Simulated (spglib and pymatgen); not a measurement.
```cif
data_K6O14Sc2Si4
_chemical_formula_sum 'K6 Sc2 Si4 O14'
_space_group_name_H-M_alt 'P63/mmc'
_space_group_IT_number 194
_space_group_name_Hall '-P 6c 2c'
_cell_length_a 5.68078
_cell_length_b 5.68078
_cell_length_c 13.84421
_cell_angle_alpha 90.000
_cell_angle_beta 90.000
_cell_angle_gamma 120.000
loop_
_atom_site_label
_atom_site_type_symbol
_atom_site_symmetry_multiplicity
_atom_site_Wyckoff_symbol
_atom_site_fract_x
_atom_site_fract_y
_atom_site_fract_z
_atom_site_occupancy
K1 K 4 f 0.33333 0.66667 0.09283 1
K2 K 2 b 0.00000 0.00000 0.25000 1
Sc1 Sc 2 a 0.00000 0.00000 0.00000 1
Si1 Si 4 f 0.66667 0.33333 0.12905 1
O1 O 12 k 0.35016 0.17508 0.09236 1
O2 O 2 d 0.66667 0.33333 0.25000 1
```

Do the factor-group analysis of the Γ-point phonons.

Point group 6/mmm, 26 atoms in the primitive cell, 78 modes. Γ = 4A1g + A2g + 6B1g + B2g + 5E1g + 7E2g + A1u + 7A2u + B1u + 5B2u + 8E1u + 6E2u. Acoustic: A2u + E1u. IR active: 6A2u + 7E1u. Raman active: 4A1g + 5E1g + 7E2g. Silent: A2g + 6B1g + B2g + A1u + B1u + 5B2u + 6E2u. (Labels as in phonopy's character tables, standard setting.)

Structure: Materials Project mp-557577, relaxed with DFT. By spglib and pymatgen, symprec 0.01 Å.
